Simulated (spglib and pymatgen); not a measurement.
Space group P6₂22 (No. 180); a = 5.165 Å, b = 5.165 Å, c = 13.359 Å, α = 90.00°, β = 90.00°, γ = 120.00°

```json
[
 {"atom": "Mg", "site": "6i", "symmetry": "..2", "x": "0.1613", "y": "0.3226", "z": "0.0000"},
 {"atom": "Mg", "site": "6f", "symmetry": "2..", "x": "0.5000", "y": "0.5000", "z": "0.2186"},
 {"atom": "Cu", "site": "3d", "symmetry": "222", "x": "0.5000", "y": "0.0000", "z": "0.5000"},
 {"atom": "Ni", "site": "3b", "symmetry": "222", "x": "0.0000", "y": "0.0000", "z": "0.1667"}
]
```

Generate every atomic position in the conventional cell.

18 atoms, in fractional coordinates:

```csv
atom,x,y,z
Mg,0.1613,0.3226,0.0000
Mg,0.1613,0.8387,0.3333
Mg,0.3226,0.1613,0.6667
Mg,0.6774,0.8387,0.6667
Mg,0.8387,0.1613,0.3333
Mg,0.8387,0.6774,0.0000
Mg,0.0000,0.5000,0.5519
Mg,0.0000,0.5000,0.7814
Mg,0.5000,0.0000,0.1147
Mg,0.5000,0.0000,0.8853
Mg,0.5000,0.5000,0.2186
Mg,0.5000,0.5000,0.4481
Cu,0.0000,0.5000,0.1667
Cu,0.5000,0.0000,0.5000
Cu,0.5000,0.5000,0.8333
Ni,0.0000,0.0000,0.1667
Ni,0.0000,0.0000,0.5000
Ni,0.0000,0.0000,0.8333
```

The structure is the DFT-relaxed one (GGA, GGA+U or r2SCAN) of Materials Project entry mp-1222193. (spglib and pymatgen; tolerance 0.01 Å.)
